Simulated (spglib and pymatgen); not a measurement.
**KTiCu3Se4 in P-43m**

Space group P-43m (No. 215); a = b = c = 6.080 Å, α = β = γ = 90.00°

| atom | site | symmetry | x | y | z |
|---|---|---|---|---|---|
| K | 1b | -43m | 0.5000 | 0.5000 | 0.5000 |
| Ti | 1a | -43m | 0.0000 | 0.0000 | 0.0000 |
| Cu | 3d | -42.m | 0.0000 | 0.0000 | 0.5000 |
| Se | 4e | .3m | 0.2248 | 0.2248 | 0.2248 |

**Question.** Describe the stacking of atomic layers parallel to (001) and the surface mesh of an ideal cut.

**Answer.** Surface mesh 6.080 Å × 6.080 Å, angle 90.0°, area 36.97 Å². The stacking repeats (up to a lateral shift) every 6.080 Å. Layers (atoms within 0.1 Å grouped), per mesh:

```tsv
layer	height (Å)	atoms	gap to next (Å)
1	0.00	Cu K	1.67
2	1.67	Se2	1.37
3	3.04	Cu2 Ti	1.37
4	4.41	Se2	1.67
```

Coordinates from mp-1180688 of the Materials Project (computed, not measured). Analysis: spglib and pymatgen, 0.01 Å.
